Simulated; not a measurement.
# A defect in a wire: zigzag graphene nanoribbon (N = 2, H edges), Au in place of one C

Wanted: the relaxed defect and the transmission past it, beside the channels of the perfect wire.

Main program and level: unnamed code; DFT PBE, plane waves, PAW; relaxation of a wire's period, in the first sound run; inputs show where later runs differ.

## 1. Starting point

The cell holds 6 atoms: 2 H and 4 C. Its edges and angles: a = 11.980 Å, b = 7.000 Å, c = 2.460 Å, α = 90.0°, β = 90.0°, γ = 90.0°. Vacuum lies along a and b. The structure's axis is c.

Coordinates:

```cif
data_structure
_symmetry_space_group_name_H-M 'P 1'
_symmetry_Int_Tables_number 1
_cell_length_a 11.9800
_cell_length_b 7.0000
_cell_length_c 2.4595
_cell_angle_alpha 90.000
_cell_angle_beta 90.000
_cell_angle_gamma 90.000
_cell_volume 206.25
loop_
_atom_site_label
_atom_site_type_symbol
_atom_site_fract_x
_atom_site_fract_y
_atom_site_fract_z
_atom_site_occupancy
H1 H 0.29215 0.50000 0.00000 1
C2 C 0.38147 0.50000 0.00000 1
C3 C 0.61853 0.50000 0.00000 1
H4 H 0.70785 0.50000 0.00000 1
C5 C 0.44073 0.50000 0.50000 1
C6 C 0.55927 0.50000 0.50000 1
```

## 2. Relaxation of atoms and period

Band widths follow the bond lengths, so the wire is relaxed first. The atoms and the third cell vector are free; the box across stays fixed as vacuum. Moments are seeded so that a magnetic state can form if it lies lower. A Fermi-Dirac smearing is set since the result may be a metal. The pressure printed is a third of the stress's trace over the whole box, vacuum included; only the stress along the axis is relaxed.

Contents of input.yaml:

```yaml
crystal:
  lattice:
    - [11.98, 0.0, 0.0]
    - [0.0, 7.0, 0.0]
    - [0.0, 0.0, 2.4595121467]
  atoms:
    - { symbol: H, position: [0.292153589, 0.5, 0.0] }
    - { symbol: C, position: [0.381469115, 0.5, 0.0], spin: 0.5 }
    - { symbol: C, position: [0.618530885, 0.5, 0.0], spin: -0.5 }
    - { symbol: H, position: [0.707846411, 0.5, 0.0] }
    - { symbol: C, position: [0.440734558, 0.5, 0.5] }
    - { symbol: C, position: [0.559265442, 0.5, 0.5] }
magnetization:
  spin_polarized: true
kpoints:
  mp_grid: { grid: [1, 1, 33] }
scf:
  occupations: { method: fermi_dirac, width: 0.05 }
hamiltonian:
  xc: pbe
relax:
  cell: { fix: [a, b, alpha, beta, gamma] }
  max_steps: 60
```

Started as:

```sh
dft run input.yaml --threads 8 --pin off --max-ram 16384MiB --backend cpu --events-out ev --progress --plain --runs-dir out
```

Numbers of over 12 decimals in the logs are rounded to 6 here.

The log of the run:

```text
Engine: dft, x86_64-unknown-linux-gnu
Pseudopotentials: kind: paw
Pseudopotential: H, paw, valence charge 1, recommended cutoff 420 eV (normal), H.paw
Pseudopotential: C, paw, valence charge 4, recommended cutoff 420 eV (normal), C.paw
Functional definition: PBE
  parameter kappa = 0.804
  parameter beta = 0.066725
  exchange = pbe_x(kappa = kappa, mu = beta*pi^2/3)
  correlation = pbe_c(beta = beta)
Crystal: 6 atoms, lattice volume = 206.255 Å³
Basis set: ecut = 420 eV, 4019 PW (Γ), exchange–correlation on 162×96×36 points (8 copies of the dense FFT grid, shifted against one another)
Bands: 16, of which v1, the nominal top of the filled ones, is band 9 counted from 1 (8 counted from 0)
Symmetry: 4 space group operations
Space group: Pmm2 (ITA 25), of the structure as read, at distance tolerance 5.9e-5 Å
Magnetic group: BNS 47.251 (UNI 349), of the structure as read, at distance tolerance 5.9e-5 Å
k-points: 17 of 33
Non-local potential: H, projectors of the file, l = 0: 2, l = 1: 1
Non-local potential: C, projectors of the file, l = 0: 2, l = 1: 2, l = 2: 1
PAW form: soft (Blöchl's): semilocal exchange-correlation on the pseudo side does not see the compensation charge
PAW one-centre angular grid: H, 110 points (default); XC on 64 Gauss nodes
PAW one-centre angular grid: C, 110 points (default); XC on 64 Gauss nodes
Initial density: superposition of atomic densities (neutral atoms: chi_scale 0, normalization atom)
Starting moments: Σ|m| = 1 μB on 2 of 6 sites
Starting magnetic order: antiferromagnet; an inversion exchanges its spin sublattices: spin-degenerate at every k-point
Initial wavefunctions: pseudopotential atomic-orbital guess
Functional: x = pbe(κ = 0.804, μ = 0.219515), c = pbe(β = 0.066725)
SCF iter   1: F=—  HF=-1038.607883 eV  |F-HF|=—  |Δ(HF+E_count)|=         —  Δρ=3.28e-2 (↑3.28e-2 ↓3.28e-2)  dr2=9.02e0  dr2_m=7.19e-2  M=-0.000 μB ∫|m|=0.500 μB  β_m=0.30  ethr=3.10e-3  ⟨swp⟩=6.8  Hψ=3524  notcnv=0  defer=15
preconditioner: auto → Resta (q_TF=auto, 1.817 Å⁻¹)  ε∞=1.4  [insulator: Δε(μ)=0.547 eV  Ē_g=15.801 eV  σ=0.050 eV  W_gap=0.99  n_scr=22 (ndim 8)  ℏωp=10.6 eV  f_vac=0.624  D(μ)=0.02/eV (n_scr^D=0)  ε∞_Penn≈1.4  vacuum switching on, ρ_ref=1.8e-2 e/Å³]
spin=Collinear: Resta preconditioning applied to the charge; magnetization (m = ρ↑ − ρ↓) channel mixes plain (no charge-response kernel on spin).
SCF iter   2: F=—  HF=-1036.234003 eV  |F-HF|=—  |Δ(HF+E_count)|=    2.37e0  Δρ=2.04e-2 (↑2.04e-2 ↓2.04e-2)  dr2=3.02e0  dr2_m=3.89e-2  M=-0.000 μB ∫|m|=0.485 μB  β_m=0.30  ethr=3.10e-3  ⟨swp⟩=3.0  Hψ=1364  notcnv=0  defer=72
SCF iter   3: F=—  HF=-1035.164783 eV  |F-HF|=—  |Δ(HF+E_count)|=    1.07e0  Δρ=6.56e-3 (↑6.56e-3 ↓6.56e-3)  dr2=1.40e-1  dr2_m=2.20e-2  M=-0.000 μB ∫|m|=0.466 μB  β_m=0.30  ethr=3.10e-3  ⟨swp⟩=3.6  Hψ=1216  notcnv=0  defer=76
SCF iter   4: F=—  HF=-1035.136081 eV  |F-HF|=—  |Δ(HF+E_count)|=   2.87e-2  Δρ=2.89e-3 (↑2.89e-3 ↓2.89e-3)  dr2=1.17e-2  dr2_m=1.16e-2  M=-0.000 μB ∫|m|=0.460 μB  β_m=0.30  ethr=7.75e-4  ⟨swp⟩=2.2  Hψ=1098  notcnv=0  defer=86
SCF iter   5: F=—  HF=-1035.139728 eV  |F-HF|=—  |Δ(HF+E_count)|=   3.65e-3  Δρ=1.91e-3 (↑1.91e-3 ↓1.91e-3)  dr2=1.56e-3  dr2_m=6.25e-3  M=-0.000 μB ∫|m|=0.457 μB  β_m=0.30  ethr=6.48e-5  ⟨swp⟩=2.3  Hψ=854  notcnv=0  defer=86
SCF iter   6: F=—  HF=-1035.142482 eV  |F-HF|=—  |Δ(HF+E_count)|=   2.75e-3  Δρ=1.36e-3 (↑1.36e-3 ↓1.36e-3)  dr2=2.89e-4  dr2_m=3.38e-3  M=0.000 μB ∫|m|=0.455 μB  β_m=0.30  ethr=8.64e-6  ⟨swp⟩=2.5  Hψ=781  notcnv=0  defer=86
SCF iter   7: F=—  HF=-1035.144005 eV  |F-HF|=—  |Δ(HF+E_count)|=   1.52e-3  Δρ=9.91e-4 (↑9.89e-4 ↓9.91e-4)  dr2=2.07e-5  dr2_m=1.85e-3  M=0.000 μB ∫|m|=0.454 μB  β_m=0.30  ethr=1.61e-6  ⟨swp⟩=2.0  Hψ=764  notcnv=0  defer=86
Mixer restart at iter 7: flushing history
spin-set hold released at iteration 7 (site moments contracting): the magnetisation degrees of freedom join the quasi-Newton model from the next iteration; the mixer history was flushed
SCF iter   8: F=—  HF=-1035.144851 eV  |F-HF|=—  |Δ(HF+E_count)|=   8.46e-4  Δρ=7.32e-4 (↑7.32e-4 ↓7.32e-4)  dr2=7.00e-6  dr2_m=1.01e-3  M=0.000 μB ∫|m|=0.453 μB  β_m=0.65  ethr=1.15e-7  ⟨swp⟩=3.3  Hψ=1022  notcnv=0  defer=86
SCF iter   9: F=—  HF=-1035.145852 eV  |F-HF|=—  |Δ(HF+E_count)|=   1.00e-3  Δρ=6.47e-5 (↑6.47e-5 ↓6.20e-5)  dr2=2.07e-5  dr2_m=4.57e-6  M=0.000 μB ∫|m|=0.451 μB  β_m=0.59  ethr=3.89e-8  ⟨swp⟩=3.6  Hψ=1167  notcnv=0  defer=86
SCF iter  10: F=—  HF=-1035.145851 eV  |F-HF|=—  |Δ(HF+E_count)|=   1.31e-6  Δρ=4.47e-5 (↑3.55e-5 ↓4.47e-5)  dr2=7.36e-6  dr2_m=2.37e-6  M=-0.000 μB ∫|m|=0.452 μB  β_m=0.61  ethr=3.89e-8  ⟨swp⟩=2.3  Hψ=810  notcnv=0  defer=86
SCF iter  11: F=—  HF=-1035.145854 eV  |F-HF|=—  |Δ(HF+E_count)|=   3.11e-6  Δρ=3.31e-5 (↑3.31e-5 ↓2.13e-5)  dr2=5.78e-6  dr2_m=8.34e-7  M=0.000 μB ∫|m|=0.452 μB  β_m=0.52  ethr=3.89e-8  ⟨swp⟩=2.3  Hψ=706  notcnv=0  defer=86
SCF iter  12: F=—  HF=-1035.145854 eV  |F-HF|=—  |Δ(HF+E_count)|=   1.39e-7  Δρ=1.74e-5 (↑1.74e-5 ↓1.28e-5)  dr2=3.38e-7  dr2_m=4.01e-7  M=0.000 μB ∫|m|=0.453 μB  β_m=0.76  ethr=3.21e-8  ⟨swp⟩=2.4  Hψ=692  notcnv=0  defer=86
SCF iter  13: F=—  HF=-1035.145855 eV  |F-HF|=—  |Δ(HF+E_count)|=   8.40e-7  Δρ=9.45e-6 (↑9.45e-6 ↓7.18e-6)  dr2=5.17e-8  dr2_m=1.26e-7  M=0.000 μB ∫|m|=0.454 μB  β_m=0.88  ethr=5.56e-10  ⟨swp⟩=5.0  Hψ=1785  notcnv=0
SCF iter  14: F=—  HF=-1035.145855 eV  |F-HF|=—  |Δ(HF+E_count)|=   3.36e-7  Δρ=4.45e-6 (↑4.24e-6 ↓4.45e-6)  dr2=3.77e-8  dr2_m=2.97e-8  M=0.000 μB ∫|m|=0.454 μB  β_m=0.89  ethr=2.87e-10  ⟨swp⟩=4.7  Hψ=1699  notcnv=0
SCF iter  15: F=—  HF=-1035.145855 eV  |F-HF|=—  |Δ(HF+E_count)|=   7.43e-8  Δρ=1.19e-6 (↑1.19e-6 ↓7.08e-7)  dr2=5.95e-9  dr2_m=5.28e-10  M=0.000 μB ∫|m|=0.455 μB  β_m=0.73  ethr=2.09e-10  ⟨swp⟩=4.3  Hψ=1615  notcnv=0
SCF iter  16: F=-1035.145855 eV  HF=-1035.145855 eV  |F-HF|=1.36e-10  |Δ(HF+E_count)|=  6.18e-10  Δρ=2.65e-7 (↑2.65e-7 ↓2.64e-7)  dr2=2.81e-10  dr2_m=8.49e-11  M=-0.000 μB ∫|m|=0.455 μB  ethr=3.31e-11  ⟨swp⟩=3.4  Hψ=1304  notcnv=0
SCF 1 converged in 16 iterations: F = -1035.145855 eV  dr2 = 2.81e-10
  greatest PAW one-centre occupation: 0.677 electrons in one spin orbital (limit 2), on the C atom at site 2 (counted from 0), in its partial waves of l = 0
relax step   1: F+E_penalty+E_count = -1035.14585539 eV  Δ(F+E_penalty+E_count) = +0.000e0 eV  max|allowed force component| = 2.164e0 eV/Å  Δτ_max = 0.0000 Å  P = +0.219 GPa  Ω = 206.255 Å³  fix = [a, b, alpha, beta, gamma]  reactions: a +1.223, b +0.081 GPa  (16 SCF iters, dr2 threshold 1.00e-7 eV, accepted)
[...]
SCF iter   9: F=-1035.218239 eV  HF=-1035.218239 eV  |F-HF|=3.13e-9  |Δ(HF+E_count)|=   4.26e-8  Δρ=1.16e-6 (↑5.29e-7 ↓1.16e-6)  dr2=4.80e-9  dr2_m=9.49e-10  M=0.000 μB ∫|m|=0.407 μB  β_m=0.77  ethr=3.96e-10  ⟨swp⟩=2.0  Hψ=1767  notcnv=0
SCF iter  10: F=-1035.218239 eV  HF=-1035.218239 eV  |F-HF|=4.66e-11  |Δ(HF+E_count)|=   1.77e-9  Δρ=1.55e-7 (↑1.55e-7 ↓1.01e-7)  dr2=7.46e-11  dr2_m=2.56e-11  M=0.000 μB ∫|m|=0.407 μB  ethr=2.67e-11  ⟨swp⟩=1.0  Hψ=1533  notcnv=0
SCF 3 converged in 10 iterations: F = -1035.218239 eV  dr2 = 7.46e-11
  greatest PAW one-centre occupation: 0.678 electrons in one spin orbital (limit 2), on the C atom at site 2 (counted from 0), in its partial waves of l = 0
relax step   3: F+E_penalty+E_count = -1035.21823885 eV  Δ(F+E_penalty+E_count) = -1.619e-2 eV  max|allowed force component| = 5.854e-2 eV/Å  Δτ_max = 0.0114 Å  P = +0.110 GPa  Ω = 206.330 Å³  energy of the carried Pulay correction = -5.519e-5 eV  fix = [a, b, alpha, beta, gamma]  reactions: a +0.076, b +0.078 GPa  (10 SCF iters, dr2 threshold 6.00e-7 eV, accepted)
[...]
relax step   4: F+E_penalty+E_count = -1035.21823393 eV  Δ(F+E_penalty+E_count) = +4.927e-6 eV  max|allowed force component| = 5.586e-3 eV/Å  Δτ_max = 0.0009 Å  P = +0.005 GPa  Ω = 206.595 Å³  energy of the carried Pulay correction = -2.483e-4 eV  fix = [a, b, alpha, beta, gamma]  reactions: a -0.006, b +0.077 GPa  (9 SCF iters, dr2 threshold 2.14e-7 eV, accepted)
[...]
relax step   5: F+E_penalty+E_count = -1035.21829170 eV  Δ(F+E_penalty+E_count) = -5.777e-5 eV  max|allowed force component| = 1.719e-3 eV/Å  Δτ_max = 0.0002 Å  P = +0.025 GPa  Ω = 206.533 Å³  energy of the carried Pulay correction = -2.029e-4 eV  fix = [a, b, alpha, beta, gamma]  reactions: a -0.001, b +0.077 GPa  (8 SCF iters, dr2 threshold 8.29e-9 eV, accepted)
Initial wavefunctions: pseudopotential atomic-orbital guess (no wavefunctions were taken with the density)
iter 1 solved again at ethr=2.01e-7 eV; its pass at ethr=3.10e-3 eV (dr2=3.62e-5 eV) is discarded
SCF iter   1: F=—  HF=-1035.218323 eV  |F-HF|=—  |Δ(HF+E_count)|=         —  Δρ=8.42e-6 (↑8.42e-6 ↓8.42e-6)  dr2=2.10e-8  dr2_m=5.10e-11  M=0.000 μB ∫|m|=0.408 μB  β_m=0.30  ethr=2.01e-7  ⟨swp⟩=3.2  Hψ=5005  notcnv=0
eigensolver tolerance schedule: the retry pair's looser diagonalisation over-reported the residual by 1717.07 of it (diagonalisation noise at 0.13 of the residual, at the tolerance the schedule requests for it); recorded, not acted on — ethr = c·dr2/N_el stays at c = 1.0e-1
preconditioner: auto → Resta (q_TF=auto, 1.817 Å⁻¹)  ε∞=1.6  [insulator: Δε(μ)=0.434 eV  Ē_g=13.873 eV  σ=0.050 eV  W_gap=0.97  n_scr=22 (ndim 8)  ℏωp=11.0 eV  f_vac=0.685  D(μ)=0.07/eV (n_scr^D=0)  ε∞_Penn≈1.6  vacuum switching on, ρ_ref=1.4e-2 e/Å³]
spin=Collinear: Resta preconditioning applied to the charge; magnetization (m = ρ↑ − ρ↓) channel mixes plain (no charge-response kernel on spin).
SCF iter   2: F=—  HF=-1035.218425 eV  |F-HF|=—  |Δ(HF+E_count)|=   1.02e-4  Δρ=5.89e-6 (↑5.89e-6 ↓5.89e-6)  dr2=8.60e-9  dr2_m=4.37e-11  M=0.000 μB ∫|m|=0.408 μB  β_m=0.55  ethr=1.17e-10  ⟨swp⟩=3.0  Hψ=1016  notcnv=0
SCF iter   3: F=—  HF=-1035.218485 eV  |F-HF|=—  |Δ(HF+E_count)|=   6.02e-5  Δρ=1.23e-6 (↑1.23e-6 ↓1.19e-6)  dr2=2.02e-9  dr2_m=1.89e-11  M=-0.000 μB ∫|m|=0.408 μB  β_m=0.56  ethr=4.78e-11  ⟨swp⟩=2.6  Hψ=914  notcnv=0
SCF iter   4: F=—  HF=-1035.218492 eV  |F-HF|=—  |Δ(HF+E_count)|=   6.54e-6  Δρ=5.31e-7 (↑4.41e-7 ↓5.31e-7)  dr2=2.12e-9  dr2_m=1.21e-11  M=0.000 μB ∫|m|=0.408 μB  β_m=0.56  ethr=1.12e-11  ⟨swp⟩=2.5  Hψ=932  notcnv=0
iter 5 met the thresholds in force, and the SCF goes on: an eigenvalue changes by 0.15 meV, over its tolerance of 0.05 meV (output.eigenvalues, Limitations)
SCF iter   5: F=-1035.218493 eV  HF=-1035.218492 eV  |F-HF|=1.61e-8  |Δ(HF+E_count)|=   5.24e-7  Δρ=1.10e-7 (↑1.10e-7 ↓8.28e-8)  dr2=4.00e-11  dr2_m=7.81e-12  M=-0.000 μB ∫|m|=0.408 μB  β_m=0.68  ethr=1.00e-12  ⟨swp⟩=3.6  Hψ=2097  notcnv=0
SCF iter   6: F=-1035.218493 eV  HF=-1035.218493 eV  |F-HF|=1.84e-10  |Δ(HF+E_count)|=   1.62e-8  Δρ=5.41e-8 (↑5.27e-8 ↓5.41e-8)  dr2=8.41e-12  dr2_m=3.81e-12  M=0.000 μB ∫|m|=0.408 μB  ethr=1.00e-12  ⟨swp⟩=2.6  Hψ=1931  notcnv=0
SCF 6 converged in 6 iterations: F = -1035.218493 eV  dr2 = 8.41e-12
relax step   6: F+E_penalty+E_count = -1035.21849251 eV  Δ(F+E_penalty+E_count) = -2.008e-4 eV  max|allowed force component| = 1.602e-3 eV/Å  Δτ_max = 0.0000 Å  P = +0.023 GPa  Ω = 206.533 Å³  fix = [a, b, alpha, beta, gamma]  reactions: a -0.004, b +0.084 GPa  stress off target by 1.04e-2 GPa on what of the cell is left free  SCF on the basis re-selected at this cell (its energy is not comparable with the rows above)  (6 SCF iters)
basis re-selected at this cell: Δ(F+E_penalty+E_count) = -2.008e-4 eV, ΔP = -0.002 GPa vs the last step (what re-selecting the basis moved, of the pressure what is left beyond the Pulay correction that the steps carried, after the strain that the cell walked since its last selection, with what the two solves' SCF thresholds leave and, on support functions, any second-order correction that the steps lacked; it is no m [...]
SCF converged after 6 iterations
an eigenvalue changed by more than its tolerance at an iteration that met the thresholds in force, so the SCF went on 1 time: the last check found none over its tolerance
Magnetization: 0.0000 μB (9.0000 up, 9.0000 down)
Absolute magnetization: 0.4079 μB (∫|ρ↑−ρ↓|, with the PAW one-centre terms)
Spin contamination: 0.1013 ħ² per cell (⟨S²⟩ above its minimum at these occupations)
Per-site moments (μB) at R_I (Å): [(-0.00133294, 0.450735), (0.035231, 0.450735), (-0.035231, 0.450735), (0.00133294, 0.450735), (-0.022871, 0.579554), (0.022871, 0.579554)]
Free energy (F): -1035.218493 eV
Harris-Foulkes:  -1035.218493 eV  (|F-HF|=1.84e-10)
Internal energy: -1035.217571 eV  (E = F + TS)
E sigma→0 (E₀):  -1035.218032 eV
Entropy (-TS):   -0.000921 eV (-0.154 meV/atom)
Fermi energy:    -1.875935 eV
--- Per-component energies (eV) ---
  E_band       = -187.849368
  E_kinetic    = 389.039684
  E_local      = -2924.760699  (includes V_loc(G=0)·N_el)
  E_nonlocal   = 112.822100
  E_hartree    = 1261.574134
  E_xc         = -209.093987
  E_vxc        = -259.578189  (∫ρ·V_xc dr)
  E_paw        = -398.434147  (= ΣΔE_a)
  E_vpaw       = -28.517842  (= ΣTr[D̂ρ^β])
  E_aug_tail   = -0.002714  (compensation charges beyond the density's cutoff)
  E_ewald      = 733.638058
  E_smearing   = -0.000921  (= −TS)
  E_closure    = -0.000000  (closes the sum)
  Σ components = -1035.218493   (vs F -1035.218493, Δ=0.00e0)
--- Forces (eV/Å), atoms counted from 1 ---
  atom   1  H     -0.00008802     0.00000000     0.00000000
  atom   2  C      0.00160187     0.00000000     0.00000000
  atom   3  C     -0.00159362     0.00000000     0.00000000
  atom   4  H      0.00008765     0.00000000     0.00000000
  atom   5  C     -0.00052716     0.00000000     0.00000000
  atom   6  C      0.00051929     0.00000000     0.00000000
  max |Σ_I F_I| component: 3.49e-9 eV/Å
--- Stress (GPa, compression-positive) ---
       -0.004280       0.000000       0.000000
        0.000000       0.084137       0.000000
        0.000000       0.000000      -0.010375
  P = ⅓ Tr σ = 0.0232 GPa (0.232 kbar)
--- Relaxed structure (5 steps of the walk, 5 accepted, 1 SCFs on fresh bases) ---
  F+E_penalty+E_count = -1035.21849251 eV   max|allowed force component| = 1.602e-3 eV/Å   (the final SCF, on the basis selected at the relaxed cell)
  cell:  # Å, volume = 206.5326 Å³
    - [11.98, 0.0, 0.0]
    - [0.0, 7.0, 0.0]
    - [0.0, 0.0, 2.462827]
  atoms:
    - { symbol: H, position: [0.291327, 0.500000, 0.0] }
    - { symbol: C, position: [0.382537, 0.500000, 0.0] }
    - { symbol: C, position: [0.617463, 0.500000, 0.0] }
    - { symbol: H, position: [0.708673, 0.500000, 0.0] }
    - { symbol: C, position: [0.439002, 0.500000, 0.500000] }
    - { symbol: C, position: [0.560998, 0.500000, 0.500000] }
```

It took 21 s on 8 threads of Intel Xeon at 2.70GHz, shared host; peak memory 0.62 GiB; 2 min of CPU time.

Step by step:

```
step  energy less that of the first step (eV)  largest force component (eV/Å)  pressure (GPa)  volume (Å³)
   1                                   0.0000                          2.1641            0.22       206.25
   2                                  -0.0562                          1.0855            0.05       206.59
   3                                  -0.0724                          0.0585            0.11       206.33
   4                                  -0.0724                          0.0056            0.00       206.59
   5                                  -0.0724                          0.0017            0.02       206.53
  6*                                  -0.0726                          0.0016            0.02       206.53
```

Relaxation steps marked * repeat the geometry before them on a plane-wave basis chosen anew for their cell, so energy and pressure can jump there.

The run keeps the 4 symmetry operations that it works with, so distortions that break them were not tested.

```
cell as run  before  after  change
      c (Å)   2.460  2.463  +0.1 %
```

The atoms that moved most (Å, along periodic axes as changes of fractional coordinates times the final cell, across vacuum about the mean position):

```
atom      dx     dy     dz  length
  C6   0.021  0.000  0.000   0.021
  C5  -0.021  0.000  0.000   0.021
  C3  -0.013  0.000  0.000   0.013
  C2   0.013  0.000  0.000   0.013
  H1  -0.010  0.000  0.000   0.010
  H4   0.010  0.000  0.000   0.010
```

Final coordinates:

```xyz
6
Lattice="11.9800 0.0000 0.0000 0.0000 7.0000 0.0000 0.0000 0.0000 2.4628" Properties=species:S:1:pos:R:3
H     3.4901    3.5000    0.0000
C     4.5828    3.5000    0.0000
C     7.3972    3.5000    0.0000
H     8.4899    3.5000    0.0000
C     5.2592    3.5000    1.2314
C     6.7208    3.5000    1.2314
```

This step gave:

- energy at zero smearing: -1035.2180 eV
- absolute moment: 0.4079 μB
- cell length along the wire: 2.463 Å

The cell's length comes to 2.463 Å with an absolute moment of 0.41 μB a cell.

[end of part 1 of 3]

[Logs are printed without paths, hosts, clocks, repeated set-up lines and the standing remarks that a program may print on its own settings, such as how far it seeks lower states.]

[Hosts, paths, dates, database ids (printed as entryN), source tags and the programs' standing remarks are cut or masked in the printed files.]
